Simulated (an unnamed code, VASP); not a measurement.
# HfCl2 (2H-HfCl2 6 layers, 2H (AA')): VASP beside the unnamed code, part 3 of 3

Wanted: the spread between two codes on one cell, functional and k mesh. Of the first pair: The structure shown is the start of the unnamed-code relaxation below; VASP solves that cell, so the two are compared at the walk's first step.

VASP 6.6.1 and the unnamed code.

So far. Step 4 (Differences): The forces differ by 28 meV/Å r.m.s., which is 6.8 % of the r.m.s. force of 0.408 eV/Å (both taken over all components). Where the cell holds vacuum, a pressure given here is an average over it and none of the material. Step 5 (unnamed code: relaxation, PBE with D3(BJ)): This is the run of step 2 again, met here at its other cell.

## (6) VASP: single point, PBE with D3(BJ), relaxed cell, pair 2

Level of this step: PBE with D3(BJ); plane waves and PAW (Cl, Hf_pv) (VASP).

The same cell, functional, mesh and smearing now go to VASP, with its own data sets.

Input file INCAR:

```
SYSTEM = HfCl2
PREC = Accurate
ENCUT = 400
EDIFF = 1E-06
NELM = 120
ISMEAR = -1
SIGMA = 0.05
LREAL = .FALSE.
ALGO = Normal
GGA = PE
IVDW = 12
NBANDS = 90
LASPH = .TRUE.
LORBIT = 11
LWAVE = .FALSE.
LCHARG = .FALSE.
ISIF = 2
LDIPOL = .TRUE.
IDIPOL = 3
DIPOL = 0.5 0.5 0.5
LVHAR = .TRUE.
GGA_COMPAT = .FALSE.
EFERMI = MIDGAP
NELMDL = -8
KPAR = 4
```

Input file POSCAR:

```
HfCl2
1.0
    3.3159953211      0.0000000000      0.0000000000
   -1.6579976606      2.8717361869      0.0000000000
    0.0000000000      0.0000000000    104.1507207637
Cl Hf
12 6
Direct
    0.3333333333      0.6666666667      0.3269514865
    0.3333333333      0.6666666667      0.3602402386
    0.0000000000      0.0000000000      0.3896044192
    0.0000000000      0.0000000000      0.4228170398
    0.3333333333      0.6666666667      0.4521314091
    0.3333333333      0.6666666667      0.4853390450
    0.0000000000      0.0000000000      0.5146609550
    0.0000000000      0.0000000000      0.5478685909
    0.3333333333      0.6666666667      0.5771829602
    0.3333333333      0.6666666667      0.6103955808
    0.0000000000      0.0000000000      0.6397597614
    0.0000000000      0.0000000000      0.6730485135
    0.0000000000      0.0000000000      0.3436184502
    0.3333333333      0.6666666667      0.4062116513
    0.0000000000      0.0000000000      0.4687354022
    0.3333333333      0.6666666667      0.5312645978
    0.0000000000      0.0000000000      0.5937883487
    0.3333333333      0.6666666667      0.6563815498
```

Input file KPOINTS:

```
Automatic mesh
0
Gamma
12 12 1
0 0 0
```

The projector-augmented-wave data sets are Cl and Hf_pv (PBE family, release 64).

Command:

```console
> mpirun -np 4 vasp_std
```

The log of the run:

```text
[banner, memory and clock lines left out]
running    4 mpi-ranks, on    1 nodes
[...]
[... a notice as in an earlier step ...]

 LDA part: xc-table for (Slater+PW92), standard interpolation
 [... a notice as in an earlier step ...]

 POSCAR, INCAR and KPOINTS ok, starting setup
[...]
entering main loop
       N       E                     dE             d eps       ncg     rms          rms(c)
DAV:   1     0.110485689639E+04    0.11049E+04   -0.57806E+04  4204   0.105E+03
DAV:   2     0.350538810214E+02   -0.10698E+04   -0.10425E+04  4588   0.274E+02
DAV:   3    -0.107038265665E+03   -0.14209E+03   -0.14081E+03  3940   0.929E+01
DAV:   4    -0.112115939580E+03   -0.50777E+01   -0.50469E+01  4408   0.196E+01
[...]
DAV:  28    -0.108828398129E+03   -0.19808E-05   -0.19494E-08  2244   0.278E-04    0.271E-04
DAV:  29    -0.108828400322E+03   -0.21926E-05   -0.57648E-08  2386   0.345E-04    0.104E-04
DAV:  30    -0.108828401160E+03   -0.83759E-06   -0.12053E-08  2298   0.219E-04
   1 F= -.11398658E+03 E0= -.11398655E+03  d E =-.476493E-04
```

Parts of OUTCAR (step 6):

```text
 Edisp (eV)   -5.15818

  Total      -1.61103    -1.61103    -1.66803     0.00000     0.00000     0.00000
  in kB      -2.60252    -2.60252    -2.69459     0.00000     0.00000     0.00000
  external pressure =       -2.63 kB  Pullay stress =        0.00 kB

 POSITION                                       TOTAL-FORCE (eV/Angst)
 -----------------------------------------------------------------------------------
     -0.00000      1.91449     34.05223         0.000000      0.000000      0.068041
     -0.00000      1.91449     37.51928         0.000000     -0.000000     -0.068133
      0.00000      0.00000     40.57758        -0.000000      0.000000      0.068486
      0.00000      0.00000     44.03670        -0.000000      0.000000     -0.066917
     -0.00000      1.91449     47.08981        -0.000000      0.000000      0.066748
     -0.00000      1.91449     50.54841        -0.000000     -0.000000     -0.065828
      0.00000      0.00000     53.60231         0.000000      0.000000      0.065828
      0.00000      0.00000     57.06091         0.000000      0.000000     -0.066748
     -0.00000      1.91449     60.11402         0.000000      0.000000      0.066917
     -0.00000      1.91449     63.57314         0.000000      0.000000     -0.068486
      0.00000      0.00000     66.63144        -0.000000      0.000000      0.068133
      0.00000      0.00000     70.09849        -0.000000      0.000000     -0.068041
      0.00000      0.00000     35.78811         0.000000      0.000000     -0.000131
     -0.00000      1.91449     42.30724         0.000000      0.000000     -0.000628
[...]
-----------------------------------------------------------------------------------
    total drift:                                0.000001     -0.000001      0.000000

  FREE ENERGIE OF THE ION-ELECTRON SYSTEM (eV)
  ---------------------------------------------------
  free  energy   TOTEN  =      -113.9865774067 eV

  energy  without entropy=     -113.9865297574  energy(sigma->0) =     -113.98655358

[... 1 part as in an earlier step ...]

[... 2 further parts left out ...]
[key lines of the parts left out:]
E-fermi :   0.2764
```

## (7) Side by side

What differs besides the data sets and the points named for the pairs above, as far as they apply: the data sets hold 240 valence electrons in the unnamed code (on its default PAW (the set named soft_2) files) and 144 in VASP. Total energies have different zeros and are not compared.

Both answers:

| quantity | unnamed code | VASP | difference |
| --- | --- | --- | --- |
| gap on the k mesh (eV) | 0.809 | 0.811 | -0.002 |

Forces on 8 of the 18 atoms, those with the largest forces and the largest differences (eV/Å; atoms numbered as in POSCAR):

| atom | unnamed code x, y, z | VASP x, y, z |
| --- | --- | --- |
| Cl1 | 0.000, 0.000, 0.000 | 0.000, 0.000, 0.068 |
| Cl2 | 0.000, 0.000, 0.000 | 0.000, 0.000, -0.068 |
| Cl3 | 0.000, 0.000, 0.000 | 0.000, 0.000, 0.068 |
| Cl8 | 0.000, 0.000, 0.002 | 0.000, 0.000, -0.067 |
| Cl9 | 0.000, 0.000, -0.001 | 0.000, 0.000, 0.067 |
| Cl10 | 0.000, 0.000, 0.000 | 0.000, 0.000, -0.068 |
| Cl11 | 0.000, 0.000, 0.000 | 0.000, 0.000, 0.068 |
| Cl12 | 0.000, 0.000, 0.000 | 0.000, 0.000, -0.068 |

The forces differ by 32 meV/Å r.m.s., where the r.m.s. force is 0.001 eV/Å in the unnamed code and 0.032 eV/Å in VASP: the atoms lie near their places of rest in the unnamed code, so a percentage would say little (all taken over all components). A gap on the mesh is an upper bound, since the band edges may lie between its points; neither run holds spin-orbit coupling, which can move the band edges of a compound of Hf. Where the cell holds vacuum, a pressure given here is an average over it and none of the material.

## (8) What came out

```yaml
r_m_s_force_difference_single_point_pbe_with_d3_bj_start_cell_pair_1: 6.8 % of the r.m.s. force
r_m_s_force_difference_single_point_pbe_with_d3_bj_relaxed_cell_pair_2: 32 meV/Å
```

In words: The r.m.s. force difference is 32 meV/Å (single point, PBE with D3(BJ), relaxed cell, pair 2), beyond the 12 meV/Å picked in this series as the mark of a large difference. The data sets hold unlike numbers of valence electrons (240 in the unnamed code and 144 in VASP), so part of the differences may come from the potentials. What causes the difference of the single point, PBE with D3(BJ), start cell, pair 1 pair stays open here. What causes the difference of the single point, PBE with D3(BJ), relaxed cell, pair 2 pair stays open here. How closely two codes agree says nothing of how well the functional describes the real material.

[Lines on the potential files, build, host, timing and source positions are cut from VASP's logs without a mark.]

[Logs are printed without paths, hosts, clocks, repeated set-up lines and the standing remarks that a program may print on its own settings, such as how far it seeks lower states.]

[Hosts, paths, dates, database ids (printed as entryN), source tags and the programs' standing remarks are cut or masked in the printed files.]

[VASP runs that did not converge can be left out without a line of their own.]
